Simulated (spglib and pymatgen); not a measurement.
```cif
data_Co4FePr
_chemical_formula_sum 'Pr1 Fe1 Co4'
_space_group_name_H-M_alt 'P-6m2'
_space_group_IT_number 187
_space_group_name_Hall 'P -6 2'
_cell_length_a 5.07012
_cell_length_b 5.07012
_cell_length_c 3.94141
_cell_angle_alpha 90.000
_cell_angle_beta 90.000
_cell_angle_gamma 120.000
loop_
_atom_site_label
_atom_site_type_symbol
_atom_site_symmetry_multiplicity
_atom_site_Wyckoff_symbol
_atom_site_fract_x
_atom_site_fract_y
_atom_site_fract_z
_atom_site_occupancy
Pr1 Pr 1 e 0.66667 0.33333 0.00000 1
Fe1 Fe 1 a 0.00000 0.00000 0.00000 1
Co1 Co 1 c 0.33333 0.66667 0.00000 1
Co2 Co 3 k 0.16800 0.33600 0.50000 1
```

Q: Decompose the zone-centre vibrations into irreducible representations and say which are IR or Raman active.

A: Point group -6m2, 6 atoms in the primitive cell, 18 modes. Γ = A1' + A2' + 5E' + 4A2'' + E''. Acoustic: E' + A2''. IR active: 4E' + 3A2''. Raman active: A1' + 4E' + E''. Silent: A2'. (Labels as in phonopy's character tables, standard setting.)

The structure is the DFT-relaxed one (GGA, GGA+U or r2SCAN) of Materials Project entry mp-1219989. Worked out with spglib and pymatgen to 0.01 Å.
